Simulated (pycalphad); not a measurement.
CALPHAD calculation (pycalphad, COST 507 light-alloy database (1999)), 1 atm. These are 1990s assessments: newer ones move some temperatures and phases. Amounts are mole fractions of atoms.

Problem. Give the equilibrium state of Mg-7.554Cu-21.57Al (wt.%) at 770 K.

Solution. 
```
T = 770.00 K, P = 101325 Pa, N = 1 mol of atoms
G = -35496 J/mol, H = 18429 J/mol, S = 70.03 J/(mol K)  (SER reference)
chemical potentials (J/mol): Mg -32320, Cu -79942, Al -40474
phase             fraction      x(Mg)      x(Cu)      x(Al)
LIQUID              0.9419     0.7493     0.0329     0.2178
HCP_A3              0.0581     0.9424   1.99e-05     0.0576
```

Problem. Give the equilibrium state of Mg-7.554Cu-21.57Al (wt.%) at 490 K.

Solution. hcp, fraction 0.605, with <0.01 Cu, 3.5 Al wt.%; TAU, fraction 0.314, with 21.2 Cu, 45.4 Al wt.%; ALMG_GAMMA, fraction 0.081, with no Cu, 43.8 Al wt.%.

Database names, with the compositions (at.%) that they take in these runs: ALMG_GAMMA: Mg 59 Al 40; TAU: Al 48-50 Mg 40-42 Cu 9. HCP_A3 is hcp. An entry "none" or "no" means that the model of the phase leaves that element out.
